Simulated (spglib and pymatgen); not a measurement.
**LuGa$_{5}$Co structure problem**

A powder of LuGa$_{5}$Co is tetragonal.

Simulated powder pattern, Mo Kα, λ = 0.71073 Å (kinematic, ideal powder, no thermal factors, no anomalous dispersion; the 18 strongest lines at most, above 1 %, up to 2θ = 45°):

| 2θ (°) | I/Imax (%) |
|---|---|
| 6.03 | 7.2 |
| 9.70 | 23 |
| 15.01 | 50 |
| 15.52 | 15 |
| 18.17 | 18 |
| 18.33 | 100 |
| 19.46 | 55 |
| 24.98 | 8.3 |
| 26.75 | 25 |
| 27.66 | 20 |
| 28.02 | 8.1 |
| 31.33 | 8.9 |
| 31.61 | 13 |
| 33.29 | 12 |
| 33.38 | 33 |
| 33.60 | 13 |
| 44.06 | 10 |
| 44.41 | 7.6 |

### Question
Index the lines and give the lattice centring and cell parameters.

### Answer
Centring P, a = 4.2053 Å, b = 4.2053 Å, c = 6.7510 Å, α = 90.00°, β = 90.00°, γ = 90.00°. Lines: 6.03° (001), 9.70° (100), 15.01° (111), 15.52° (102), 18.17° (003), 18.33° (112), 19.46° (200), 24.98° (212), 26.75° (203), 27.66° (220), 28.02° (114), 31.33° (204), 31.61° (311), 33.29° (223), 33.38° (312), 33.60° (115), 44.06° (315), 44.41° (420). The structure behind the pattern has space group P4/mmm (No. 123); the lines alone need not fix it.

The structure is the DFT-relaxed one (GGA, GGA+U or r2SCAN) of Materials Project entry mp-1025155. By spglib and pymatgen, symprec 0.01 Å.
